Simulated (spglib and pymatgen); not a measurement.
**TiSe: a form to analyse**

```
CELL_PARAMETERS angstrom
      6.45403     0.00000     0.00000
      0.00000     3.49264     0.00000
      0.00000     0.00000     6.24232
ATOMIC_POSITIONS crystal
  Ti 0.50600 0.25000 0.69205
  Ti 0.49400 0.75000 0.30795
  Ti 0.99400 0.75000 0.19205
  Ti 0.00600 0.25000 0.80795
  Se 0.28403 0.75000 0.91714
  Se 0.71597 0.25000 0.08286
  Se 0.21597 0.25000 0.41714
  Se 0.78403 0.75000 0.58286
```

### Question
Convert this structure to an XYZ file.

### Answer

```xyz
8
Lattice="6.4540 0.0000 0.0000 0.0000 3.4926 0.0000 0.0000 0.0000 6.2423" Properties=species:S:1:pos:R:3 pbc="T T T"
Ti     3.2657     0.8732     4.3200
Ti     3.1883     2.6195     1.9223
Ti     6.4153     2.6195     1.1988
Ti     0.0387     0.8732     5.0435
Se     1.8331     2.6195     5.7251
Se     4.6209     0.8732     0.5172
Se     1.3939     0.8732     2.6039
Se     5.0602     2.6195     3.6384
```

Structure: Materials Project mp-571651, relaxed with DFT. Analysis: spglib and pymatgen, 0.01 Å.
